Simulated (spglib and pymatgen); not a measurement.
Space group P6₃/mmc (No. 194); a = b = 5.955 Å, c = 14.576 Å, α = β = 90.00°, γ = 120.00°

```
atom  site  symmetry       x       y       z
----  ----  --------  ------  ------  ------
Ba      4f       3m.  0.3333  0.6667  0.0937
Ba      2b      -6m2  0.0000  0.0000  0.2500
Ho      2a      -3m.  0.0000  0.0000  0.0000
Ru      4f       3m.  0.6667  0.3333  0.1638
O      12k       .m.  0.3519  0.1759  0.0875
O       6h       mm2  0.5103  0.0206  0.2500
```

The cell is strained by -2 % along [001]; perpendicular directions and fractional coordinates are kept.

Q: What space group results, and how do the sites split?

A: Hexagonal, point group 6/mmm (order 24, from 24), Pearson symbol hP30. Sites in one of the equivalent settings:

Space group P6₃/mmc (No. 194); a = 5.955 Å, b = 5.955 Å, c = 14.284 Å, α = 90.00°, β = 90.00°, γ = 120.00°

| atom | site | symmetry | x | y | z |
|---|---|---|---|---|---|
| Ba | 4f | 3m. | 0.3333 | 0.6667 | 0.0937 |
| Ba | 2b | -6m2 | 0.0000 | 0.0000 | 0.2500 |
| Ho | 2a | -3m. | 0.0000 | 0.0000 | 0.0000 |
| Ru | 4f | 3m. | 0.6667 | 0.3333 | 0.1638 |
| O | 12k | .m. | 0.3519 | 0.1759 | 0.0875 |
| O | 6h | mm2 | 0.5103 | 0.0206 | 0.2500 |

Coordinates from mp-1214536 of the Materials Project (computed, not measured). By spglib and pymatgen, symprec 0.01 Å.
